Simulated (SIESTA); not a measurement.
A self-consistent single point of TaB₂Mo (P1, 4 atoms in the cell) with SIESTA

Method of the run: LDA PW92, numerical atomic orbitals TZP, PseudoDojo LDA standard norm-conserving potentials (rewritten from UPF to PSML) run with SIESTA.

This input was run:

```
# files in the folder: Ta.psml B.psml Mo.psml (PseudoDojo LDA standard)
SystemName  TaB2Mo
SystemLabel TaB2Mo

NumberOfAtoms                4
NumberOfSpecies              3
%block ChemicalSpeciesLabel
  1 73 Ta
  2 5 B
  3 42 Mo
%endblock ChemicalSpeciesLabel
LatticeConstant              1.0 Ang
%block LatticeVectors
     3.122050000    0.000000000    0.000000000
     0.000000000    1.611605000    4.284455000
     0.000000000   -1.611605000    4.284455000
%endblock LatticeVectors
AtomicCoordinatesFormat      Ang
%block AtomicCoordinatesAndAtomicSpecies
    -0.071716611    0.047603588    1.214008893  1
     1.598745608   -0.002726836    4.725916674  2
     0.048323090    0.038440002    3.776053001  2
     1.546701035   -0.083316755    7.421832863  3
%endblock AtomicCoordinatesAndAtomicSpecies

XC.functional                LDA
XC.authors                   PW92
PAO.BasisSize                TZP
PAO.EnergyShift              0.005 Ry
MeshCutoff                   350 Ry
%block kgrid.MonkhorstPack
    7   0   0  0.0
    0   7   0  0.0
    0   0   7  0.0
%endblock kgrid.MonkhorstPack
OccupationFunction           FD
ElectronicTemperature        0.1 eV

MaxSCFIterations             150
SCF.Mixer.Method             Pulay
SCF.Mixer.Weight             0.25
SCF.Mixer.History            6
SCF.DM.Tolerance             1.0E-04
Diag.ParallelOverK           true
WriteForces                  true
```

Output, abridged:

```
reinit: Reading from file input.fdf

reinit: System Name: TaB2Mo
reinit: System Label: TaB2Mo

coor:   Atomic-coordinates input format  =     Cartesian coordinates
coor:                                          (in Angstroms)

siesta: Atomic coordinates (Bohr) and species
siesta:     -0.13552   0.08996   2.29414  1        1
siesta:      3.02119  -0.00515   8.93069  2        2
siesta:      0.09132   0.07264   7.13571  2        3
siesta:      2.92284  -0.15745  14.02523  3        4

siesta: System type = bulk

initatomlists: Number of atoms, orbitals, and projectors:      4    84    66

siesta: ******************** Simulation parameters ****************************
redata: Spin configuration                          = none
redata: Time-Reversal Symmetry                      = T
redata: Number of Atomic Species                    =        3
redata: Mesh Cutoff                                 =   350.0000 Ry
redata: Net charge of the system                    =     0.0000 |e|
redata: Min. number of SCF Iter                     =        0
redata: Max. number of SCF Iter                     =      150
redata: SCF convergence failure will abort job
redata: SCF mix quantity                            = Hamiltonian
redata: Mix DM or H after convergence               =   F
redata: Recompute H after scf cycle                 =   F
redata: Mix DM in first SCF step                    =   T
redata: No kicks to SCF
redata: DM Mixing Weight for Kicks                  =     0.5000
redata: Require Harris convergence for SCF          =   F
redata: Harris energy tolerance for SCF             =     0.000100 eV
redata: Require DM convergence for SCF              =   T
redata: DM tolerance for SCF                        =     0.000100
redata: Require EDM convergence for SCF             =   F
redata: EDM tolerance for SCF                       =     0.001000 eV
redata: Require H convergence for SCF               =   T
redata: Hamiltonian tolerance for SCF               =     0.001000 eV
redata: Require (free) Energy convergence for SCF   =   F
redata: (free) Energy tolerance for SCF             =     0.000100 eV
redata: Using DFT-D3 dispersion                     =   F
redata: Using Saved Data (generic)                  =   F
redata: Method of Calculation                       = Diagonalization
redata: Electronic Temperature                      =  1160.4518 K
redata: Number of TDED substeps                     =        3
redata: Dynamics option                             = Single-point calculation
redata: Save all siesta data in one NC              =   F
redata: ***********************************************************************

%block SCF.Mixers
  Pulay
%endblock SCF.Mixers

%block SCF.Mixer.Pulay
  # Mixing method
  method pulay
  variant stable

  # Mixing options
  weight 0.2500
  weight.linear 0.2500
  history 6
%endblock SCF.Mixer.Pulay

DM_history_depth set to one: no extrapolation allowed by default for geometry relaxation
Size of DM history Fstack: 1
Total number of electrons:    33.000000
Total ionic charge:    33.000000

* ProcessorY, Blocksize:    1  64

* Orbital distribution balance (max,min):    84    84

 Kpoints in:          196 . Kpoints trimmed:          172

siesta: k-grid: Number of k-points = 172
siesta: k-points from Monkhorst-Pack grid
siesta: k-cutoff (effective) =    10.927 Ang
siesta: k-point supercell and displacements
siesta: k-grid:     7     0     0      0.000
siesta: k-grid:     0     7     0      0.000
siesta: k-grid:     0     0     7      0.000

diag: Algorithm                                     = D&C
diag: Parallel over k                               =   F
diag: Use parallel 2D distribution                  =   F
diag: Parallel block-size                           = 64
diag: Parallel distribution                         =     1 x     1
diag: Used triangular part                          = Lower
diag: Absolute tolerance                            =  0.100E-15
diag: Orthogonalization factor                      =  0.100E-05
diag: Memory factor                                 =  1.0000

superc: Internal auxiliary supercell:     7 x     7 x     7  =     343
superc: Number of atoms, orbitals, and projectors:   1372  28812  22638

                        Single-point calculation

superc: Internal auxiliary supercell:     7 x     7 x     7  =     343
superc: Number of atoms, orbitals, and projectors:   1372  28812  22638

outcell: Unit cell vectors (Ang):
        3.122050    0.000000    0.000000
        0.000000    1.611605    4.284455
        0.000000   -1.611605    4.284455

outcell: Cell vector modules (Ang)   :    3.122050    4.577535    4.577535
outcell: Cell angles (23,13,12) (deg):     41.2278     90.0000     90.0000
outcell: Cell volume (Ang**3)        :     43.1146
new_DM -- step:     1
Initializing Density Matrix...

Attempting to read DM from file... Failed...
DM filled with atomic data:

InitMesh: MESH = 50 x 50 x 50 = 125000
InitMesh: Mesh cutoff (required, used) =   350.000   376.401 Ry

stepf: Fermi-Dirac step function

        iscf     Eharris(eV)        E_KS(eV)     FreeEng(eV)     dDmax    Ef(eV) dHmax(eV)
   scf:    1    -3785.531237    -3838.314964    -3838.360538  1.579064 -4.106688 12.710753
   scf:    2    -3853.079030    -3849.607557    -3849.655557  0.232162 -4.837292  5.474444
   scf:    3    -3850.324237    -3850.349408    -3850.396652  0.077926 -4.963435  2.117109
   scf:    4    -3850.548094    -3850.500629    -3850.548737  0.028829 -5.083835  0.933507
   scf:    5    -3850.539414    -3850.526961    -3850.575480  0.030755 -5.172512  0.149652
   scf:    6    -3850.527024    -3850.528092    -3850.576724  0.010773 -5.200111  0.105119
   scf:    7    -3850.528539    -3850.528747    -3850.577381  0.002675 -5.202842  0.023747
   scf:    8    -3850.528660    -3850.528745    -3850.577413  0.001116 -5.204957  0.014595
   scf:    9    -3850.528766    -3850.528761    -3850.577427  0.000248 -5.205091  0.001039
   scf:   10    -3850.528756    -3850.528758    -3850.577427  0.000268 -5.205411  0.000350
   scf:   11    -3850.528759    -3850.528758    -3850.577427  0.000038 -5.205455  0.000247

SCF Convergence by DM+H criterion
max |DM_out - DM_in|         :     0.0000382759
max |H_out - H_in|      (eV) :     0.0002472713
SCF cycle converged after 11 iterations

Using DM_out to compute the final energy and forces

siesta: E_KS(eV) =            -3850.5288

siesta: E_KS - E_eggbox =     -3850.5288

siesta: Atomic forces (eV/Ang):
     1    1.273689   -0.948611    1.521509
     2   -0.787486   -0.063346    0.927716
     3   -0.658865   -0.901449   -0.097331
     4    0.170362    1.913419   -2.350697
   Tot   -0.002300    0.000013    0.001197
   Max    2.350697
   Res    1.183008    sqrt( Sum f_i^2 / 3N )
   Max    2.350697    constrained

Stress tensor Voigt[x,y,z,yz,xz,xy] (kbar):       68.36       47.27       26.58       35.89      -17.02        1.06
(Free)E + p*V (eV/cell)    -3851.8531
Target enthalpy (eV/cell)    -3850.5774

siesta: Program's energy decomposition (eV):
siesta: Ebs     =      -933.003638
siesta: Eions   =      6078.213330
siesta: Ena     =      1383.126684
siesta: Ekin    =      1186.332021
siesta: Enl     =       358.838472
siesta: Eso     =         0.000000
siesta: Edftu   =         0.000000
siesta: DEna    =        46.119280
siesta: DUscf   =         2.515498
siesta: DUext   =         0.000000
siesta: Ex      =      -675.447861
siesta: Ec      =       -73.799522
siesta: Exc     =      -749.247383
siesta: Eharris =     -3850.528759
siesta: Etot    =     -3850.528758
siesta: FreeEng =     -3850.577427

siesta: Atomic forces (eV/Ang):
siesta:      1    1.273689   -0.948611    1.521509
siesta:      2   -0.787486   -0.063346    0.927716
siesta:      3   -0.658865   -0.901449   -0.097331
siesta:      4    0.170362    1.913419   -2.350697
siesta: ----------------------------------------
siesta:    Tot   -0.002300    0.000013    0.001197

siesta: Stress tensor (static) (eV/Ang**3):
siesta:     0.042669    0.000660   -0.010626
siesta:     0.000660    0.029505    0.022400
siesta:    -0.010625    0.022400    0.016591

siesta: Cell volume =         43.114568 Ang**3

siesta: Pressure (static):
siesta:                Solid            Molecule  Units
siesta:          -0.00032226          0.00076766  Ry/Bohr**3
siesta:          -0.02958843          0.07048320  eV/Ang**3
siesta:         -47.40589371        112.92653520  kBar
```

The run converged in 11 iterations.

The starting cell comes from a database of computed structures (which also holds hypothetical and non-ambient phases and stackings), without a prior relaxation at this level. Its atoms were displaced at random from the sites of space group no. 38. Spin polarisation is off. Values carry the incompleteness of an atom-centred basis. With a pressure of about -5 GPa the cell is away from its equilibrium volume at this level. Forces in this geometry exceed 1 eV/Å.

Cost on one core of a shared machine: roughly 3 min.
